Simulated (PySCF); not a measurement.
Gas-phase reaction: 3 SiHBr₃ → SiH₃Br + 2 SiBr₄

Energies from PySCF, thermal terms from the rigid-rotor harmonic-oscillator model, ideal gas at 1 bar. 'Table' is the NASA 1993 thermochemical table (part measured, part estimated). † marks an energy on the PBE0/def2-TZVP geometry and frequencies; other levels use their own. 6-31G* has spherical d functions here. All species are closed-shell singlets. B3LYP is the form with VWN-RPA correlation. Br: all electrons, no relativistic terms. For this reaction the table lies outside the span of B3LYP, M06-2X, MP2, PBE0, r2SCAN, ωB97M-V, ωB97X-V in their largest bases here; which side is off was not settled. The harmonic model lacks anharmonicity and excited electronic states, which grow with temperature; levels with a mode under 35 cm⁻¹ are left out. Soft modes under 120 cm⁻¹ make the harmonic entropy rough for SiHBr₃, SiBr₄. The table's entry may be an old estimate for SiHBr₃, SiH₃Br, SiBr₄ (not checked at source).

ΔH° and ΔS° at 298 K: table 0 kJ, -23 J/K; B3LYP/6-31G* 20 kJ, -29 J/K; BLYP/def2-TZVP† 21 kJ, -28 J/K; HF/def2-TZVP† 28 kJ, -28 J/K; M06-2X/def2-TZVP† 18 kJ, -28 J/K.

Question: With the heat capacities included, give log10 K at 500, 600, 1000, 1200, 1600 K for each.

Answer: 
| T (K) | table | B3LYP/6-31G* | BLYP/def2-TZVP† | HF/def2-TZVP† | M06-2X/def2-TZVP† |
|---|---|---|---|---|---|
| 500 | -1.1 | -3.5 | -3.7 | -4.4 | -3.3 |
| 600 | -1.1 | -3.2 | -3.3 | -3.9 | -3.0 |
| 1000 | -1.1 | -2.5 | -2.5 | -2.9 | -2.4 |
| 1200 | -1.1 | -2.3 | -2.3 | -2.6 | -2.2 |
| 1600 | -1.1 | -2.1 | -2.1 | -2.3 | -2.0 |
Ten kJ in ΔG° is worth 1.04 decades in K at 500 K and 0.33 at 1600 K. Holding ΔH° and ΔS° at their 298 K values would give -1.2 (table), -2.1 (B3LYP/6-31G*), -2.2 (BLYP/def2-TZVP†) at 1600 K.
